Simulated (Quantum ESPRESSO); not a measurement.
Quantum ESPRESSO run on the (001) slab of Ti (cut from a parent of space group no. 194; 4 atoms in the cell): self-consistent single point.

Level of theory: PBE, PseudoDojo standard norm-conserving (PBE) pseudopotentials (plane waves; Quantum ESPRESSO).

The change in words: lattice scaled in the plane by 0.98. Reference geometry:
```xyz
4
Lattice="2.9322 0.0000 0.0000 -1.4661 2.5394 0.0000 0.0000 0.0000 16.9613" Properties=species:S:1:pos:R:3 pbc="T T T"
Ti     0.0000     1.6929     5.0000
Ti     1.4661     0.8465     7.3205
Ti     0.0000     1.6929     9.6409
Ti     1.4661     0.8465    11.9613
```

Reference input (self-consistent single point, DFT, PBE, plane waves, PseudoDojo standard norm-conserving (PBE) pseudopotentials): ecutwfc = 85 Ry; occupations = smearing; smearing = gauss; degauss = 0.019992 Ry; mixing_mode = local-TF; potentials = {Ti: Ti.upf}; K_POINTS = automatic 9 9 1 0 0 0; conv_thr = 1e-09 Ry; mixing_beta = 0.2. This run's input differs from it in these lines:

```diff
@@ -33,4 +33,4 @@
 CELL_PARAMETERS bohr
-   5.541068442     0.000000000     0.000000000
-  -2.770534221     4.798706035     0.000000000
+   5.430247555     0.000000000     0.000000000
+  -2.715123777     4.702732331     0.000000000
    0.000000000     0.000000000    32.052211718
```

Log, with long lists cut:

```
     Self-consistent Calculation

     iteration #  1     ecut=    85.00 Ry     beta= 0.20

---- Real-time Memory Report at c_bands before calling an iterative solver
           149 MiB given to the printing process from OS
           114 MiB allocation reported by mallinfo(arena+hblkhd)
------------------

     total energy              =    -474.78332967 Ry
     estimated scf accuracy    <       5.61897906 Ry

     iteration #  2     ecut=    85.00 Ry     beta= 0.20

---- Real-time Memory Report at c_bands before calling an iterative solver
           198 MiB given to the printing process from OS
   [... lines left out ...]

---- Real-time Memory Report at c_bands before calling an iterative solver
           216 MiB given to the printing process from OS
           168 MiB allocation reported by mallinfo(arena+hblkhd)
------------------

     total energy              =    -474.71206797 Ry
     estimated scf accuracy    <          2.0E-09 Ry

     iteration # 43     ecut=    85.00 Ry     beta= 0.20

---- Real-time Memory Report at c_bands before calling an iterative solver
           216 MiB given to the printing process from OS
           168 MiB allocation reported by mallinfo(arena+hblkhd)
------------------
     End of self-consistent calculation

     the Fermi energy is     5.9054 ev

!    total energy              =    -474.71206811 Ry
     estimated scf accuracy    <          9.8E-10 Ry
     smearing contrib. (-TS)   =      -0.02162027 Ry
     internal energy E=F+TS    =    -474.69044784 Ry

     convergence has been achieved in  43 iterations

     Forces acting on atoms (cartesian axes, Ry/au):

     atom    1 type  1   force =     0.00000000   -0.00000000    0.00871257
     atom    2 type  1   force =    -0.00000000   -0.00000000   -0.02233768
     atom    3 type  1   force =    -0.00000000   -0.00000000    0.02233768
     atom    4 type  1   force =     0.00000000    0.00000000   -0.00871257

     Total force =     0.033908     Total SCF correction =     0.000164

          total   stress  (Ry/bohr**3)                   (kbar)     P=        6.87
   0.00008045  -0.00000000   0.00000000           11.83       -0.00        0.00
  -0.00000000   0.00008045  -0.00000000           -0.00       11.83       -0.00
   0.00000000  -0.00000000  -0.00002073            0.00       -0.00       -3.05

   JOB DONE.
```

The run converged in 43 iterations. Against the reference run the free energy drops by 1.8 meV/atom and the largest force goes from 0.618 to 0.574 eV/Å. The full log also holds: “c_bands:  3 eigenvalues not converged”.

The starting cell comes from a database of computed structures (which also holds hypothetical and non-ambient phases and stackings), without a prior relaxation at this level. The slab is cut from that crystal, and its faces are unrelaxed. Its lattice was rescaled in the plane by a random factor within 2.5 % of one. For this run, on top of that: lattice scaled in the plane by 0.98. Spin polarisation is off.

Cost on one core of a shared machine: roughly 5 min.
